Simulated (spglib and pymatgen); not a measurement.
Space group Pbca (No. 61); a = 5.385 Å, b = 5.423 Å, c = 12.093 Å, α = β = γ = 90.00°

```
atom  site  symmetry       x       y       z
----  ----  --------  ------  ------  ------
Ca      8c         1  0.0107  0.0444  0.3493
Ru      4a        -1  0.0000  0.0000  0.0000
O       8c         1  0.1984  0.3003  0.0222
O       8c         1  0.0578  0.4843  0.3339
```

The cell is strained by +2 % along [110]; perpendicular directions and fractional coordinates are kept.

Which space group has the crystal after this change?

Monoclinic, point group 2/m (order 4, from 8), Pearson symbol mP28. Geometry alone; nothing is said of energy. Sites in one of the equivalent settings:

Space group P2₁/c (No. 14); a = 5.478 Å, b = 12.093 Å, c = 5.439 Å, α = γ = 90.00°, β = 91.13°

| atom | site | symmetry | x | y | z |
|---|---|---|---|---|---|
| Ca | 4e | 1 | 0.9556 | 0.3493 | 0.0107 |
| Ca | 4e | 1 | 0.4556 | 0.3493 | 0.4893 |
| Ru | 2a | -1 | 0.0000 | 0.0000 | 0.0000 |
| Ru | 2d | -1 | 0.5000 | 0.0000 | 0.5000 |
| O | 4e | 1 | 0.6997 | 0.0222 | 0.1984 |
| O | 4e | 1 | 0.1997 | 0.0222 | 0.3016 |
| O | 4e | 1 | 0.0157 | 0.3339 | 0.4422 |
| O | 4e | 1 | 0.5157 | 0.3339 | 0.0578 |

Coordinates from mp-21466 of the Materials Project (computed, not measured). (spglib and pymatgen; tolerance 0.01 Å.)
